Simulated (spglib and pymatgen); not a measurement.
**NaLaO₂ structure problem**

A powder of NaLaO₂ is tetragonal.

Simulated powder pattern, Ag Kα, λ = 0.560885 Å (kinematic, ideal powder, no thermal factors, no anomalous dispersion; the 18 strongest lines at most, above 1 %, up to 2θ = 30°):

```
2θ (°)  I/Imax (%)
------  ----------
7.28           100
10.82           22
11.06           87
11.31           42
13.45           60
15.31           31
15.67           20
17.29           14
17.60           49
19.06           22
19.50           26
20.71           18
22.09           29
22.22           24
24.54          8.1
26.50           11
27.40           18
29.43          9.5
```

Problem. Index the lines and give the lattice centring and cell parameters.

Solution. Centring I, a = 4.7912 Å, b = 4.7912 Å, c = 11.3859 Å, α = 90.00°, β = 90.00°, γ = 90.00°. Lines: 7.28° (101), 10.82° (103), 11.06° (112), 11.31° (004), 13.45° (200), 15.31° (211), 15.67° (105), 17.29° (213), 17.60° (204), 19.06° (220), 19.50° (116), 20.71° (215), 22.09° (312), 22.22° (224), 24.54° (321), 26.50° (208), 27.40° (316), 29.43° (404). The structure behind the pattern has space group I4₁/amd, origin choice 1 (No. 141); the lines alone need not fix it.

Coordinates from mp-755586 of the Materials Project (computed, not measured). Worked out with spglib and pymatgen to 0.01 Å.
